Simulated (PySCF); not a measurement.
C₃H₇BO₂. Atoms are numbered in the order given.

```xyz
13

C     -1.4984     1.3027    -0.3525
B     -0.7297    -0.0423    -0.1025
C     -1.4205    -1.4469    -0.0043
C      0.8361     0.0453     0.1690
O      1.2423     0.2023     1.3143
O      1.6731    -0.0486    -0.8937
H     -2.5538     1.1786    -0.6639
H     -0.9739     1.9839    -1.0542
H     -1.5003     1.8378     0.6268
H     -0.9263    -2.1402     0.7054
H     -2.5090    -1.4056     0.1992
H     -1.2999    -1.9108    -1.0133
H      2.5852     0.0308    -0.5255
```
Charge 0, spin multiplicity 1.

Geometry: PBE-D3(BJ)/def2-SVP. Other conformers were not sampled.

Computed with PySCF with PBE-D3(BJ)/def2-SVP.

Frequencies are harmonic and unscaled.

```csv
mode,ν (cm⁻¹),IR (km/mol),moving atoms (share of kinetic energy)
1,41,0.9,"O 60 %, C 25 %, H 16 %"
2,66,1.9,H 97 %
3,84,1.5,H 92 %
4,139,7.3,"O 58 %, C 22 %, H 17 %"
5,174,0.1,"C 42 %, H 27 %, O 19 %, B 12 %"
6,270,1.0,"C 43 %, H 37 %, O 19 %"
7,405,1.4,"H 45 %, B 38 %, O 11 %"
8,484,32.9,"O 35 %, C 25 %, H 24 %, B 16 %"
9,577,34.9,"H 60 %, C 36 %"
10,598,8.3,"H 77 %, C 18 %"
11,686,20.5,"C 37 %, O 32 %, H 31 %"
12,731,70.6,"H 45 %, C 39 %, O 16 %"
13,802,0.6,"H 54 %, C 31 %"
14,835,1.0,"H 66 %, C 32 %"
15,877,34.9,"B 40 %, H 38 %, C 21 %"
16,1063,202.1,"O 29 %, B 25 %, C 23 %, H 23 %"
17,1130,27.9,"B 50 %, H 45 %"
18,1151,66.9,"H 58 %, O 21 %, B 17 %"
19,1248,17.0,"H 72 %, C 25 %"
20,1269,143.1,"H 52 %, C 31 %, B 17 %"
21,1337,20.3,"H 51 %, C 36 %"
22,1361,0.5,H 92 %
23,1375,25.4,"H 64 %, C 21 %, B 11 %"
24,1392,1.7,H 92 %
25,1397,8.1,H 90 %
26,1743,183.7,"C 61 %, O 37 %"
27,2945,0.5,H 96 %
28,2952,0.2,H 96 %
29,3031,9.4,H 92 %
30,3032,6.8,"H 92 %, C 8 %"
31,3078,8.4,"H 90 %, C 10 %"
32,3080,11.4,"H 90 %, C 10 %"
33,3542,25.7,H 94 %
```
